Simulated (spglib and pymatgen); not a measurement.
## Er(GeRh)₂: one structure

Er(GeRh)$_{2}$: tetragonal, a = 4.0924 Å, b = 4.0924 Å, c = 10.2466 Å, α = 90.00°, β = 90.00°, γ = 90.00°.

**Question.** Compute d for (2 2 -1) and (-2 3 1) and their interplanar angle.

**Answer.** d(2 2 -1) = 1.433 Å, d(-2 3 1) = 1.128 Å, angle between normals 79.8°; both lie in the zone [102].

**Question.** Give the spacings of the planes (3 3 -1) and (2 -1 3) and the angle between them.

**Answer.** d(3 3 -1) = 0.960 Å, d(2 -1 3) = 1.613 Å, angle between normals 76.5°; both lie in the zone [8 -11 -9].

**Question.** Compute d for (032) and (001) and their interplanar angle.

**Answer.** d(032) = 1.318 Å, d(001) = 10.247 Å, angle between normals 75.1°; both lie in the zone [100].

Coordinates from mp-570680 of the Materials Project (computed, not measured). (spglib and pymatgen; tolerance 0.01 Å.)
